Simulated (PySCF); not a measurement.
Gas-phase reaction: H3SiOH + C4H8 (isobutene) ⇌ (CH3)2SiH2 + CH3CHO (ethanal)

Energies from PySCF (xtb for GFN2), thermal terms from the rigid-rotor harmonic-oscillator model, ideal gas at 1 bar. † marks an energy on the PBE0/def2-TZVP geometry and frequencies; other levels use their own. MP2 and CCSD(T) freeze the core. All species are closed-shell singlets. H3SiOH: computed as isolated molecules; such fragments, hydroxides, amides, oligomers or adducts are transient or little studied in the gas. MP2 isn't extrapolated to the basis-set limit; its ΔH°(298 K) is 27.1 kJ in def2-SVP and 48.4 kJ in def2-TZVPP. CCSD(T) isn't extrapolated to the basis-set limit. The harmonic model lacks anharmonicity and excited electronic states, which grow with temperature; levels with a mode under 35 cm⁻¹ are left out. Internal rotation in H3SiOH, C4H8 (isobutene), (CH3)2SiH2, CH3CHO (ethanal) is treated as a harmonic vibration of one conformer, which makes the entropy rough.

ΔH° and ΔS° at 298 K: BLYP/def2-TZVP† 26 kJ, 12 J/K; CCSD(T)/def2-SVP† 26 kJ, 12 J/K; GFN2-xTB 171 kJ, 12 J/K; HF/def2-TZVP† 43 kJ, 12 J/K; MP2/def2-SVP† 27 kJ, 12 J/K.

With the heat capacities included, give log10 K (1 bar) at 600, 1000, 1200, 1800, 2500 K from BLYP/def2-TZVP†, CCSD(T)/def2-SVP†, GFN2-xTB, HF/def2-TZVP†, MP2/def2-SVP†.


```json
[
 {"T (K)": "600", "BLYP/def2-TZVP†": "-1.6", "CCSD(T)/def2-SVP†": "-1.6", "GFN2-xTB": "-14.2", "HF/def2-TZVP†": "-3.1", "MP2/def2-SVP†": "-1.7"},
 {"T (K)": "1000", "BLYP/def2-TZVP†": "-0.7", "CCSD(T)/def2-SVP†": "-0.7", "GFN2-xTB": "-8.3", "HF/def2-TZVP†": "-1.6", "MP2/def2-SVP†": "-0.8"},
 {"T (K)": "1200", "BLYP/def2-TZVP†": "-0.5", "CCSD(T)/def2-SVP†": "-0.5", "GFN2-xTB": "-6.9", "HF/def2-TZVP†": "-1.2", "MP2/def2-SVP†": "-0.5"},
 {"T (K)": "1800", "BLYP/def2-TZVP†": "-0.1", "CCSD(T)/def2-SVP†": "-0.1", "GFN2-xTB": "-4.4", "HF/def2-TZVP†": "-0.6", "MP2/def2-SVP†": "-0.1"},
 {"T (K)": "2500", "BLYP/def2-TZVP†": "0.1", "CCSD(T)/def2-SVP†": "0.1", "GFN2-xTB": "-3.0", "HF/def2-TZVP†": "-0.3", "MP2/def2-SVP†": "0.1"}
]
```
